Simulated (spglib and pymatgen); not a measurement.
Space group P6₃/mcm (No. 193); a = b = 9.344 Å, c = 6.536 Å, α = β = 90.00°, γ = 120.00°

```json
[
 {"atom": "Nd", "site": "4d", "symmetry": "3.2", "x": "0.3333", "y": "0.6667", "z": "0.0000"},
 {"atom": "Nd", "site": "6g", "symmetry": "m2m", "x": "0.2511", "y": "0.2511", "z": "0.7500"},
 {"atom": "Sb", "site": "6g", "symmetry": "m2m", "x": "0.3853", "y": "0.3853", "z": "0.2500"}
]
```

### Question
Generate every atomic position in the conventional cell.

### Answer
16 atoms, in fractional coordinates:

```tsv
atom	x	y	z
Nd	0.3333	0.6667	0.0000
Nd	0.3333	0.6667	0.5000
Nd	0.6667	0.3333	0.0000
Nd	0.6667	0.3333	0.5000
Nd	0.0000	0.2511	0.2500
Nd	0.0000	0.7489	0.7500
Nd	0.2511	0.0000	0.2500
Nd	0.2511	0.2511	0.7500
Nd	0.7489	0.0000	0.7500
Nd	0.7489	0.7489	0.2500
Sb	0.0000	0.3853	0.7500
Sb	0.0000	0.6147	0.2500
Sb	0.3853	0.0000	0.7500
Sb	0.3853	0.3853	0.2500
Sb	0.6147	0.0000	0.2500
Sb	0.6147	0.6147	0.7500
```

The structure is the DFT-relaxed one (GGA, GGA+U or r2SCAN) of Materials Project entry mp-1188779. (spglib and pymatgen; tolerance 0.01 Å.)
